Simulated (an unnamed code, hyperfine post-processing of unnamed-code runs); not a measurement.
# Li2NiP2O7: working out a paramagnetic 31P shift

A spin-polarised calculation (DFT, PBEsol+U, plane-wave PAW, default files (PAW set soft_2), collinear spin, scalar-relativistic; the unnamed code) with all Ni moments parallel (S = 1 each) puts a spin density ρ↑ − ρ↓ of 0.3098 e/Å³, counted along the moments, at one P nucleus (4 Ni through links of 125° (2), 144° (1) and 156° (1)). Take g = 2, spin-only moments and Θ = 0 K (a pure Curie law); γ/2π of 31P is 17.2515 MHz/T.

**Task.** Find the contact field, the hyperfine constant and the contact shift at 330 K and 400 K, supposing that the crystal is a paramagnet with these local moments at both.

1. A spin density ρ_s carries a moment density μB ρ_s, and the contact field is B_c = (2μ₀/3) μB ρ_s. For 1 e/Å³ that is 7.769 T, so B_c = 2.407 T.

2. With H = A S·I summed over the ions, A = γB_c/(2πS) = 17.2515 × 2.407 / 1 = 41.5 MHz.

3. In a field B0 the paramagnet reaches only a fraction of saturation, M/M_sat = g μB (S + 1) B0 / [3 k_B (T − Θ)]. At 330 K this is 2.7140e-03 per tesla, or 3.18 % at 11.7 T.

4. The shift is that fraction of B_c over B0, so B0 drops out: δ = 2.407 × 2.7140e-03 × 10⁶ = 6530 ppm at 330 K.

5. At 400 K it scales by (330 − Θ)/(400 − Θ) = 0.825, to 5390 ppm.

6. The sign says that the spin at the nucleus is parallel to the Ni moments, as where half-filled orbitals delocalise onto the site. Over this level and the 2 others of the session's ladder with the same moment and an open gap (any hybrids aside), the field runs from 2.29 to 2.50 T. Orbital and pseudocontact parts are not included.

Measured cost of this study's runs, whether or not they are used above (unnamed code, Li2NiP2O7, 24 atoms), all on 4 threads of Arm Neoverse V1, shared host:

| run | level | k-mesh | cutoff | runs | wall time |
| --- | --- | --- | --- | --- | --- |
| relaxation of atoms and fields at the nuclei | PBEsol+U, spin-polarised | 4×4×3 | 420 eV | 1 | 3.8 min |
| SCF and fields at the nuclei | PBEsol+U, spin-polarised | 5×4×3 | 420 eV | 3 | 69 s to 1.8 min each |
| SCF and fields at the nuclei | r2SCAN+U, spin-polarised | 5×4×3 | 500 eV | 1 | 2.1 min |
| SCF and fields at the nuclei (altered settings) | PBEsol+U, spin-polarised | 5×4×3 | 420 eV | 1 | 99 s |

[Hosts, paths, dates, database ids (printed as entryN), source tags and the programs' standing remarks are cut or masked in the printed files.]
